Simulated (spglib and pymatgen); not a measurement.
**Rb3TmF6 in Fm-3m**

```cif
data_F24Rb12Tm4
_chemical_formula_sum 'Rb12 Tm4 F24'
_space_group_name_H-M_alt 'Fm-3m'
_space_group_IT_number 225
_space_group_name_Hall '-F 4 2 3'
_cell_length_a 9.45912
_cell_length_b 9.45912
_cell_length_c 9.45912
_cell_angle_alpha 90.000
_cell_angle_beta 90.000
_cell_angle_gamma 90.000
loop_
_atom_site_label
_atom_site_type_symbol
_atom_site_symmetry_multiplicity
_atom_site_Wyckoff_symbol
_atom_site_fract_x
_atom_site_fract_y
_atom_site_fract_z
_atom_site_occupancy
Rb1 Rb 8 c 0.25000 0.25000 0.25000 1
Rb2 Rb 4 b 0.50000 0.50000 0.50000 1
Tm1 Tm 4 a 0.00000 0.00000 0.00000 1
F1 F 24 e 0.00000 0.00000 0.22350 1
```

Task: Describe the stacking of atomic layers parallel to (001) and the surface mesh of an ideal cut.

Result: Surface mesh 6.689 Å × 6.689 Å, angle 90.0°, area 44.74 Å². The stacking repeats (up to a lateral shift) every 4.730 Å. Layers (atoms within 0.1 Å grouped), per mesh:

| layer | height (Å) | atoms | formal charge | gap to next (Å) |
|---|---|---|---|---|
| 1 | 0.00 | F | -1 | 0.25 |
| 2 | 0.25 | Rb2 | +2 | 0.25 |
| 3 | 0.50 | F | -1 | 2.11 |
| 4 | 2.62 | F4 Rb Tm | 0 | 2.11 |

With formal charges Rb +1, Tm +3, F -1: the layers are charged, but a repeat unit that starts at layer 1 has no dipole, Tasker type II (non-polar for that cut).

Coordinates from mp-1205998 of the Materials Project (computed, not measured). Worked out with spglib and pymatgen to 0.01 Å.
